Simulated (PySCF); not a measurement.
FH2SbTe2. Atoms are numbered in the order given.

```xyz
6

Sb     0.0357    -0.5920     1.0695
F      0.2504    -2.4168     0.3857
Te     1.9396     0.6787    -0.5382
H      3.1702    -0.1297     0.2590
Te    -2.0197     0.3173    -0.5959
H     -3.0803     0.2814     0.6988
```
Charge 0, spin multiplicity 1.

Geometry: B3LYP-D3(BJ)/def2-SVP. The def2 effective core potentials stand for the cores of Sb, Te; spin–orbit coupling is left out.

All values below come from PBE/def2-TZVP in PySCF.

ESP charges are fitted to the potential on shells at 1.4 to 2.0 van der Waals radii. Atomic charges (e):

```tsv
atom	ESP fit	Löwdin
Sb1	0.27	0.22
F2	-0.27	-0.28
Te3	-0.11	0.02
H4	0.10	0.01
Te5	-0.05	0.03
H6	0.07	0.00
```
